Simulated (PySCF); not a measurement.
Gas-phase reaction: 2 Si(OH)₄ → SiO(OH)₂ + H₂SiO + 4 OH

Method: PySCF energies plus ideal-gas RRHO corrections (1 bar). † marks an energy on the PBE0/def2-TZVP geometry and frequencies. Open shells (unrestricted): OH (multiplicity 2); the rest are closed-shell singlets. Spin-orbit splitting is ignored; it lowers the true energy and changes the entropy of OH. SiO(OH)₂, H₂SiO: computed as isolated molecules; such fragments, hydroxides, amides, oligomers or adducts are transient or little studied in the gas.

PBE/def2-TZVP† gives ΔH°(298 K) = 1851 kJ.

### Question
What do PBE0/def2-SVP†, LDA/def2-TZVP†, ωB97M-V/def2-TZVP† give?

### Answer
PBE0/def2-SVP†: 1863 kJ; LDA/def2-TZVP†: 2191 kJ; ωB97M-V/def2-TZVP†: 1908 kJ. For scale, ΔH°(298 K) is 1851 kJ at this level, 1908 kJ at ωB97M-V/def2-TZVP†, and runs from 1465 to 2191 kJ over the 20 levels computed.
